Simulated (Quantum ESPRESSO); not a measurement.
```
BiK3Cl6
1.0
    0.00000     5.67670     5.50809
    5.67670     0.00000     5.50809
    5.67670     5.67670     0.00000
K Bi Cl
3 1 6
Cartesian
  8.51505   8.51505   8.26213
  2.83835   2.83835   2.75404
  5.67670   5.67670   5.50809
  0.00000   0.00000   0.00000
  2.71119   5.67670   5.50809
  8.64221   5.67670   5.50809
  5.67670   2.71119   5.50809
  5.67670   8.64221   5.50809
  5.67670   5.67670   2.66436
  5.67670   5.67670   8.35181
```
The cell was made here from a computed Materials Project entry: strained by -2 % along the cube axis and by +1 % across it, atoms relaxed (PBE without dispersion, pw.x of a modified build of Quantum ESPRESSO, symmetry kept). The parent is K3BiCl6 in Fm-3m; whether this form has been observed was not checked. Stability against distortions was not tested.

A lattice sum over point charges, one formal value an element (K +1, Bi +3, Cl -1), with no Sternheimer factor, costs far less than a self-consistent run. Taken along the main axis of each site's self-consistent tensor, it gives:

```tsv
site	V along that axis, point charges (a.u.)
K2 (atom 3)	-0.003
Bi (atom 4)	-0.002
Cl1 (atoms 5, 6, 7, 8)	0.038
Cl2 (atoms 9, 10)	0.043
```

### Question
How do the values of a PBE PAW density (pw.x of Quantum ESPRESSO, JTH datasets) with the all-electron reconstruction of Petrilli and co-workers compare?

### Answer
```
site  Vzz, PAW (a.u.)  PAW over point charges
----  ---------------  ----------------------
K2             -0.096                       –
Bi             -0.520                       –
Cl1             0.820                      22
Cl2             0.779                      18
```
  Cores are frozen. Against all-electron runs on small test molecules, this scheme's |Vzz| missed by +10 % on K, −3 to −9 % on Cl. Bi had no test against all-electron runs. Spin–orbit coupling is left out, a limit on Bi.
